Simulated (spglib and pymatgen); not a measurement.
Simulated powder pattern, Co Kα, λ = 1.79026 Å (kinematic, ideal powder, no thermal factors, no anomalous dispersion; the 14 strongest lines at most, above 1 %, up to 2θ = 90°):

```tsv
2θ (°)	I/Imax (%)
22.64	34
34.92	100
35.01	8.8
37.61	15
41.94	20
48.18	15
52.32	7.2
55.75	11
57.59	29
60.81	12
66.15	17
72.09	26
72.14	3.1
73.75	11
```

To which candidate does the pattern belong?
A) Ho2TeO2, I4/mmm (No. 139), a = b = 3.8938 Å, c = 12.3762 Å, α = β = γ = 90.00°
B) HoVO4, I4₁/a, origin choice 1 (No. 88), a = b = 5.0022 Å, c = 11.1069 Å, α = β = γ = 90.00°
C) HoOF, R-3m, hexagonal axes (No. 166), a = b = 3.7672 Å, c = 18.7726 Å, α = β = 90.00°, γ = 120.00°
D) VBrO, Pmmn, origin choice 1 (No. 59), a = 3.4282 Å, b = 3.7769 Å, c = 8.7053 Å, α = β = γ = 90.00°

B, HoVO4, I4₁/a, origin choice 1 (No. 88), a = b = 5.0022 Å, c = 11.1069 Å, α = β = γ = 90.00°

Other candidates: Ho2TeO2, DFT-relaxed, Materials Project mp-1178173; VBrO, DFT-relaxed, Materials Project mp-27841; HoOF, DFT-relaxed, Materials Project mp-1072114.

Coordinates from mp-1095454 of the Materials Project (computed, not measured). Worked out with spglib and pymatgen to 0.01 Å.
